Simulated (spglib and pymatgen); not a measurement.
```cif
data_O12Sc4Sm4
_chemical_formula_sum 'Sm4 Sc4 O12'
_space_group_name_H-M_alt 'Pnma'
_space_group_IT_number 62
_space_group_name_Hall '-P 2ac 2n'
_cell_length_a 5.78432
_cell_length_b 7.97599
_cell_length_c 5.52627
_cell_angle_alpha 90.000
_cell_angle_beta 90.000
_cell_angle_gamma 90.000
loop_
_atom_site_label
_atom_site_type_symbol
_atom_site_symmetry_multiplicity
_atom_site_Wyckoff_symbol
_atom_site_fract_x
_atom_site_fract_y
_atom_site_fract_z
_atom_site_occupancy
Sm1 Sm 4 c 0.44038 0.25000 0.48265 1
Sc1 Sc 4 b 0.00000 0.00000 0.50000 1
O1 O 4 c 0.04721 0.25000 0.61793 1
O2 O 8 d 0.19702 0.06182 0.19480 1
```

Problem. List the strongest reflections for Cu Kα radiation (λ = 1.54184 Å).

Solution. Simulated powder pattern, Cu Kα, λ = 1.54184 Å (kinematic, ideal powder, no thermal factors, no anomalous dispersion; the 30 strongest lines at most, above 1 %, up to 2θ = 90°):

```
2θ (°)  d (Å)  I/Imax (%)          hkl
------  -----  ----------  -----------
22.25   3.996          29        (101)
22.29   3.988          19        (020)
24.92   3.573          19        (111)
30.92   2.892          19        (200)
31.70   2.823         100        (121)
32.40   2.763          23        (002)
32.94   2.719          11        (210)
37.80   2.380         5.1        (112)
38.45   2.341         9.8        (220)
39.68   2.271          14        (022)
40.77   2.213         8.0        (131)
45.40   1.998          19        (202)
45.49   1.994          14        (040)
46.39   1.957         7.5        (230)
46.88   1.938          13        (212)
51.20   1.784         6.7        (141)
51.49   1.775          19        (311)
55.49   1.656         7.9        (321)
56.02   1.642         9.2        (240)
56.95   1.617          12        (042)
57.35   1.607          23        (123)
57.72   1.597         4.8        (232)
61.76   1.502         9.7        (331)
66.22   1.411         9.2        (242)
75.09   1.265         5.5        (412)
75.35   1.261         8.5        (161)
76.40   1.247         5.5  (252)+(204)
79.97   1.200         5.2        (351)
83.81   1.154         5.7        (432)
86.89   1.121         4.6        (511)
```

Structure: Materials Project mp-31118, relaxed with DFT. Analysis: spglib and pymatgen, 0.01 Å.
